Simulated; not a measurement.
Input and output of a self-consistent single point for Yb (Fm-3m, 1 atom in the cell) (unnamed code).

Computed with PBE (plane waves, PAW; the unnamed code).

```
CELL_PARAMETERS angstrom
      0.00000     2.75370     2.75370
      2.75370     0.00000     2.75370
      2.75370     2.75370     0.00000
ATOMIC_POSITIONS crystal
  Yb 0.00000 0.00000 0.00000
```

Reference input (self-consistent single point, DFT, PBE, plane waves, default PAW files): basis.ecutwfc = 30.9 Ry; kpoints.mp_grid.grid = 10 10 10; hamiltonian.xc = pbe; hamiltonian.pseudopotentials = {kind: paw} (the program's default PAW files); scf.occupations.method = fermi_dirac; scf.occupations.width = 0.0073 Ry. This run's input differs from it in these lines:

Input for the unnamed code:
```diff
@@ -10,3 +10,3 @@
 kpoints:
-  mp_grid: { grid: [10, 10, 10] }
+  mp_grid: { grid: [6, 6, 6] }
 hamiltonian:
@@ -15,3 +15,3 @@
 scf:
-  occupations: { method: fermi_dirac, width: 0.0073 Ry }
+  occupations: { method: fermi_dirac, width: 0.0015 Ry }
 output:
```

The program printed (abridged):

```
SCF iter   1: F=—  HF=-13794.970641 eV  |F-HF|=—  |Δ(HF+E_count)|=         —  Δρ=1.01e-2  dr2=4.03e-2  ethr=1.77e-3  ⟨swp⟩=5.0  Hψ=1301  notcnv=0
all-band conjugate gradients solve this SCF's bands
preconditioner: auto → none
SCF iter   2: F=—  HF=-13794.957488 eV  |F-HF|=—  |Δ(HF+E_count)|=   1.32e-2  Δρ=2.92e-3  dr2=3.64e-3  ethr=1.68e-4  ⟨swp⟩=2.3  Hψ=590  notcnv=0
SCF iter   3: F=—  HF=-13794.955182 eV  |F-HF|=—  |Δ(HF+E_count)|=   2.31e-3  Δρ=7.19e-4  dr2=1.89e-4  ethr=1.52e-5  ⟨swp⟩=2.8  Hψ=507  notcnv=0
SCF iter   4: F=—  HF=-13794.954947 eV  |F-HF|=—  |Δ(HF+E_count)|=   2.35e-4  Δρ=1.60e-4  dr2=8.89e-6  ethr=7.89e-7  ⟨swp⟩=1.9  Hψ=352  notcnv=0
SCF iter   5: F=—  HF=-13794.954936 eV  |F-HF|=—  |Δ(HF+E_count)|=   1.12e-5  Δρ=8.68e-5  dr2=3.03e-6  ethr=3.70e-8  ⟨swp⟩=2.7  Hψ=478  notcnv=0
SCF iter   6: F=—  HF=-13794.954936 eV  |F-HF|=—  |Δ(HF+E_count)|=   3.43e-7  Δρ=4.30e-5  dr2=7.56e-7  ethr=1.26e-8  ⟨swp⟩=1.0  Hψ=256  notcnv=0
SCF iter   7: F=-13794.954936 eV  HF=-13794.954936 eV  |F-HF|=4.64e-9  |Δ(HF+E_count)|=   1.05e-7  Δρ=4.94e-6  dr2=9.87e-9  ethr=4.17e-10  ⟨swp⟩=5.4  Hψ=1358  notcnv=0
SCF 1 converged in 7 iterations: F = -13794.954936 eV  dr2 = 9.87e-9
Free energy (F): -13794.954936 eV
Internal energy: -13794.952390 eV  (E = F + TS)
E sigma→0 (E₀):  -13794.953663 eV
Entropy (-TS):   -0.002545 eV (-2.545 meV/atom)
Fermi energy:    8.896641 eV
--- Forces (eV/Å), atoms counted from 1 ---
  atom   1  Yb     0.00000000    -0.00000000     0.00000000
--- Stress (GPa, compression-positive) ---
       -2.237143       0.000000      -0.000000
       -0.000000      -2.237143      -0.000000
        0.000000       0.000000      -2.237143
  P = ⅓ Tr σ = -2.2371 GPa (-22.371 kbar)
  The stress holds the Pulay correction. Without it, at fixed plane waves, as pw.x and ABINIT print it: P = -2.2852 GPa
```

The run converged in 7 iterations. Against the reference run the free energy goes up by 56.8 meV/atom and the pressure hardly changes (-2.16 to -2.24 GPa).

The starting cell has typed, rounded lattice constants, without a prior relaxation at this level. Its lattice was rescaled by up to half a per cent. Spin polarisation is off. The unnamed code's pressure includes its estimate of the finite-basis (Pulay) stress.
